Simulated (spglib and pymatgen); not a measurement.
```
Pr3CBr5
1.0
    7.68121     0.00000     0.00000
   -2.50624     8.78985     0.00000
   -1.23708    -3.34386     8.51323
Pr C Br
6 2 10
Cartesian
  4.12715   7.62825   1.98614
 -0.18926  -2.18226   6.52709
 -2.72140   3.23001   7.79727
  6.65929   2.21598   0.71596
  1.55831   4.76165   6.77568
  2.37958   0.68434   1.73755
  3.37472   5.30108   8.11907
  0.56316   0.14491   0.39416
  2.76999   6.24712   4.52223
  1.16790  -0.80113   3.99100
  1.34784   6.90038   0.72192
  2.59005  -1.45439   7.79131
  5.20116   1.18560   3.08860
 -1.26327   4.26039   5.42463
  5.18152   4.91017   1.52131
 -1.24364   0.53582   6.99191
  2.76210   2.21691   6.10228
  1.17579   3.22908   2.41095
```

Question: Give the reciprocal lattice vectors (with 2π) and the volume of the Brillouin zone.

Answer: rows in 1/Å:
```
0.8180  0.2332  0.2105
0.0000  0.7148  0.2808
0.0000  0.0000  0.7380
```

Zone volume 0.4316 Å⁻³.

Question: How many irreducible k-points remain of a Γ-centred 6×4×4 mesh, with time reversal?

Answer: 52 of 96.

The structure is the DFT-relaxed one (GGA, GGA+U or r2SCAN) of Materials Project entry mp-1179866. Worked out with spglib and pymatgen to 0.01 Å.
